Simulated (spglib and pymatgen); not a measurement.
## La(Ni$_{2}$Sn)$_{2}$ in I4/mcm

```cif
data_La4Ni16Sn8
_chemical_formula_sum 'La4 Ni16 Sn8'
_space_group_name_H-M_alt 'I4/mcm'
_space_group_IT_number 140
_space_group_name_Hall '-I 4 2c'
_cell_length_a 7.77025
_cell_length_b 7.77025
_cell_length_c 7.92644
_cell_angle_alpha 90.000
_cell_angle_beta 90.000
_cell_angle_gamma 90.000
loop_
_atom_site_label
_atom_site_type_symbol
_atom_site_symmetry_multiplicity
_atom_site_Wyckoff_symbol
_atom_site_fract_x
_atom_site_fract_y
_atom_site_fract_z
_atom_site_occupancy
La1 La 4 a 0.00000 0.00000 0.25000 1
Ni1 Ni 16 l 0.13810 0.36190 0.16396 1
Sn1 Sn 8 h 0.34079 0.15921 0.00000 1
```

Problem. Do the factor-group analysis of the Γ-point phonons.

Solution. Point group 4/mmm, 14 atoms in the primitive cell, 42 modes. Γ = 3A1g + 3A2g + 2B1g + 3B2g + 5Eg + A1u + 4A2u + 3B1u + B2u + 6Eu. Acoustic: A2u + Eu. IR active: 3A2u + 5Eu. Raman active: 3A1g + 2B1g + 3B2g + 5Eg. Silent: 3A2g + A1u + 3B1u + B2u. (Labels as in phonopy's character tables, standard setting.)

Problem. Can this crystal be polar, piezoelectric or chiral, and how many independent tensor components has it?

Solution. 
| Property | Result |
|---|---|
| Point group | 4/mmm |
| Centre of inversion | yes |
| Chiral (Sohncke) group | no |
| Spontaneous polarisation | forbidden |
| Dielectric tensor | 2 independent; non-zero ε11, ε22, ε33 |
| Piezoelectric tensor | all zero |
| Elastic tensor | 6 independent; non-zero C11, C12, C13, C22, C23, C33, C44, C55, C66 |

(Cartesian frame: a along x, b in the xy plane; Voigt indices.)

Coordinates from mp-1104302 of the Materials Project (computed, not measured). (spglib and pymatgen; tolerance 0.01 Å.)
